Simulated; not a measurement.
This concerns the energy of the free Co(0001) sheet (cell A) over Co (hcp, P6₃/mmc). Reaction: 2 Co (hcp) → cell A. A negative value means that the right-hand side lies lower. The value is per atom of the right-hand side.

Cell A: a sheet of composition Co2 laid out as a (0001) plane of Co (hcp, P6₃/mmc), 2 atoms, hexagonal cell of 2.49 Å (5.4 Å²), symmetry P-3m1 within 0.02 Å, 1.9 Å thick under 16 Å of vacuum, in-plane vectors held at the crystal's; planes from bottom to top: Co × 2; all atoms within 0.5 Å of the crystal's sites, in a cell too small to show a reconstruction; a model cell; spin state with PBE: parallel moments, net moment 3.4 μB a cell, k-point mesh 21×21×1.
```
Co
1.0
    2.49334     0.00000     0.00000
    1.24667     2.15930     0.00000
    0.00000     0.00000    18.01263
Co
2
Cartesian
  2.49334   1.43953   8.04855
  0.00000   0.00000   9.96408
```

Reference: Co (hcp, P6₃/mmc), 2 atoms in the cell; spin state with PBE: parallel moments, net moment 3.2 μB a cell, k-point mesh 30×30×16 on the run's own vectors. Conventional cell: a = b = 2.4932 Å, c = 4.0367 Å, α = β = 90.00°, γ = 120.00°.

Plane-wave PAW calculations with the program, its PAW set soft_1, cutoff 420 eV, 500 eV for r2SCAN. The structures are at rest with PBE, within the held lattices; other levels are single points on them. Neutral cells; Fermi-Dirac smearing of at most 0.10 eV in the solids, energies taken to zero width. The lattices are those relaxed with PBE or held as stated, so at other levels the solids can be strained, which adds to the spread. A dispersion term (D3(BJ), or D4 for r2SCAN) was computed beside these levels and is taken off wherever the name lacks it. Nuclei at rest; no vibrational terms. No search over spin orders was made beyond those shown. The state moves with the level: Co (hcp) has a net moment of 3.5 μB with r2SCAN and 3.2 μB with PBE. Cell A has symmetry P-3m1 within 0.02 Å and got no random move, so less symmetric positions, which may lie lower, weren't tried.

### Question
What value does r2SCAN give?

### Answer
744 meV/atom, for 2 Co (hcp) → cell A.

### Question
What do the other levels give, and how wide is the spread?

### Answer
| Level | value (meV/atom) | less r2SCAN |
|---|---|---|
| PBE | 704 | -40 |

The levels shown span 40 meV/atom, from PBE (704) to r2SCAN (744).
